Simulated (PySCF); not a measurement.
Gas-phase reaction: 2 SiHCl3 + H2 = 2 SiHCl2 + 2 HCl

Method: PySCF energies plus ideal-gas RRHO corrections (1 bar). † marks an energy on the PBE0/def2-TZVP geometry and frequencies. MP2 and CCSD(T) freeze the core. Open shells (unrestricted): SiHCl2 (multiplicity 2); the rest are closed-shell singlets. SiHCl2: computed as isolated molecules; such fragments, hydroxides, amides, oligomers or adducts are transient or little studied in the gas. MP2 isn't extrapolated to the basis-set limit; its ΔH°(298 K) is 486.9 kJ in def2-SVP and 511.6 kJ in def2-TZVPP. CCSD(T) isn't extrapolated to the basis-set limit; its ΔH°(298 K) is 466.5 kJ in def2-SVP and 487.0 kJ in def2-TZVPP. The harmonic model lacks anharmonicity and excited electronic states, which grow with temperature; levels with a mode under 35 cm⁻¹ are left out.

ΔH° and ΔS° at 298 K: BLYP/def2-TZVP† 437 kJ, 208 J/K; CCSD(T)/def2-SVP† 466 kJ, 208 J/K; CCSD(T)/def2-TZVPP† 487 kJ, 208 J/K; MP2/def2-SVP† 487 kJ, 208 J/K.

### Question
With the heat capacities included, give log10 K (1 bar) at 600, 1200, 1400, 2000, 2500 K from BLYP/def2-TZVP†, CCSD(T)/def2-SVP†, CCSD(T)/def2-TZVPP†, MP2/def2-SVP†.

### Answer
| T (K) | BLYP/def2-TZVP† | CCSD(T)/def2-SVP† | CCSD(T)/def2-TZVPP† | MP2/def2-SVP† |
|---|---|---|---|---|
| 600 | -27.3 | -29.9 | -31.7 | -31.6 |
| 1200 | -8.6 | -9.9 | -10.8 | -10.8 |
| 1400 | -6.0 | -7.1 | -7.8 | -7.8 |
| 2000 | -1.3 | -2.0 | -2.6 | -2.6 |
| 2500 | 0.9 | 0.3 | -0.2 | -0.2 |
